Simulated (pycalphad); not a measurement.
Source of the numbers: pycalphad with the COST 507 light-alloy database (1999); pressure 1 atm. These are 1990s assessments: newer ones move some temperatures and phases.

Question: How does the equilibrium phase assembly of Al-97.75Sn (wt.%) change on cooling from 1600 K to 350 K?

Answer: 
| T (K) | phases above | phases below |
|---|---|---|
| 646.5 | liquid | fcc + liquid |
| 502.4 | fcc + liquid | bct (Sn) + fcc |
Changes were sought between steps of 50 K, so a narrower field can be missed.
